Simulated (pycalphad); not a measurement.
All values are pycalphad results on the COST 507 light-alloy database (1999) (1 atm), not direct measurements. The data set is of 1999 and partly superseded. Phase fractions are per mole of atoms.

Task: Give the equilibrium state of Sn-0.5Al (at.%) at 77 °C.

Result: 
```
T = 350.00 K, P = 101325 Pa, N = 1 mol of atoms
G = -17991 J/mol, H = 1439 J/mol, S = 55.52 J/(mol K)  (SER reference)
chemical potentials (J/mol): Sn -18031, Al -10010
phase             fraction      x(Sn)      x(Al)
BCT_A5              0.9958     0.9992   0.000769
FCC_A1              0.0042   1.98e-07     1.0000
```

FCC_A1 is fcc; BCT_A5 is bct (Sn).
